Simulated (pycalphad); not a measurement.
## Phase fractions of Al-63W (at.%)

CALPHAD calculation (pycalphad, COST 507 light-alloy database (1999)), 1 atm. No gas phase is included, though pure Al would boil below 3050 K. These are 1990s assessments: newer ones move some temperatures and phases. Amounts are mole fractions of atoms. Diffusion is slow at the low end, where real alloys seldom reach equilibrium.

```tsv
T (K)	liquid	bcc	AL2W	AL4W
3050	0.634	0.366	-	-
2950	0.598	0.402	-	-
2850	0.569	0.431	-	-
2750	0.545	0.455	-	-
2650	0.524	0.476	-	-
2550	0.506	0.494	-	-
2450	0.490	0.510	-	-
2350	0.475	0.525	-	-
2250	0.461	0.539	-	-
2150	0.447	0.553	-	-
2050	0.432	0.568	-	-
1950	___	___	-	-
1850	-	0.530	0.470	-
1750	-	0.543	0.457	-
1650	-	0.563	0.437	-
1550	-	0.668	-	0.332
1450	-	0.650	-	0.350
1350	-	0.635	-	0.365
1250	-	0.622	-	0.378
1150	-	___	-	___
1050	-	0.600	-	0.400
950	-	0.591	-	0.409
850	-	0.581	-	0.419
750	-	0.573	-	0.427
650	-	0.565	-	0.435
550	-	0.557	-	0.443
```

Question: What belongs in the gaps?

Answer: 
- 1950, liquid: 0.416
- 1950, bcc: 0.584
- 1150, bcc: 0.611
- 1150, AL4W: 0.389

Database names, with the compositions (at.%) that they take in these runs: AL2W: Al 67 W 33; AL4W: Al 80 W 20.
